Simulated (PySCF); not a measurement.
BeF, charge +1, singlet, geometry from GFN2-xTB (such geometries of metal compounds can be far from the true shape). Base run: B3LYP/6-311G** (PySCF).

PySCF was given this input:
```python
from pyscf import gto, scf, dft

mol = gto.M(
    atom='''
Be   -0.000000   -0.000000   -0.909399
F     0.000000    0.000000    0.404177
''',
    basis='6-311g**',
    charge=1,
    spin=0,
    verbose=3,
)

mf = dft.RKS(mol)
mf.xc = 'b3lyp'
mf.kernel()
```

Each row names what was changed in the base input (with any setting that the change needs).

| change | ΔE vs base (mEh) | fitting functions | outcome |
|---|---|---|---|
| base | 0.000 | - | converged |
| exchange = seminumerical (SGX) (with mf = sgx.sgx_fit(mf, auxbasis='def2-universal-jfit'); with mf.with_df.dfj = True) | -0.036 | 98 | converged |
| auxbasis = even-tempered beta=1.6 | 0.018 | 327 | converged |
| auxbasis = def2-universal-jkfit | -0.016 | 128 | converged |
| auxbasis = even-tempered beta=2.0 | -0.007 | 225 | converged |
| auxbasis = cc-pvdz-jkfit | - | - | stopped with an error |
| auxbasis = cc-pvtz-ri | -0.043 | 162 | converged |
| auxbasis = cc-pvqz-jkfit | - | - | stopped with an error |
| auxbasis = def2-svp-ri | -93.335 | 75 | converged |
| auxbasis = def2-universal-jfit | 0.980 | 98 | converged |

A fitting set is made for a task (jfit for Coulomb, jkfit for Coulomb and exchange, ri for correlation) and for a family of orbital bases.

- auxbasis = cc-pvdz-jkfit: ended with `pyscf.lib.exceptions.BasisNotFoundError: Basis set not found for Be in cc-pvdz-jkfit`
- auxbasis = cc-pvqz-jkfit: ended with `pyscf.lib.exceptions.BasisNotFoundError: Basis set not found for Be in cc-pvqz-jkfit`
